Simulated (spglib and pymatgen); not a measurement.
Space group Pm-3m (No. 221); a = b = c = 4.910 Å, α = β = γ = 90.00°

```tsv
atom	site	symmetry	x	y	z
Y	3c	4/mm.m	0.0000	0.5000	0.5000
Tl	1a	m-3m	0.0000	0.0000	0.0000
C	1b	m-3m	0.5000	0.5000	0.5000
```

In a 2×2×2 supercell of the conventional cell, repeated periodically, the Tl atom at (0.0000, 0.0000, 0.0000) of the first cell is replaced by Sc; no atom relaxes.

Question: Which space group has the crystal after this change?

Answer: Cubic, point group m-3m (order 48, from 48), Pearson symbol cP40. Geometry alone; nothing is said of energy. Sites in one of the equivalent settings:

Space group Pm-3m (No. 221); a = 9.819 Å, b = 9.819 Å, c = 9.819 Å, α = 90.00°, β = 90.00°, γ = 90.00°

| atom | site | symmetry | x | y | z |
|---|---|---|---|---|---|
| Y | 12i | m.m2 | 0.0000 | 0.2500 | 0.2500 |
| Y | 12j | m.m2 | 0.2500 | 0.2500 | 0.5000 |
| Sc | 1a | m-3m | 0.0000 | 0.0000 | 0.0000 |
| Tl | 3d | 4/mm.m | 0.0000 | 0.0000 | 0.5000 |
| Tl | 3c | 4/mm.m | 0.0000 | 0.5000 | 0.5000 |
| Tl | 1b | m-3m | 0.5000 | 0.5000 | 0.5000 |
| C | 8g | .3m | 0.2500 | 0.2500 | 0.2500 |

The structure is the DFT-relaxed one (GGA, GGA+U or r2SCAN) of Materials Project entry mp-9960. By spglib and pymatgen, symprec 0.01 Å.
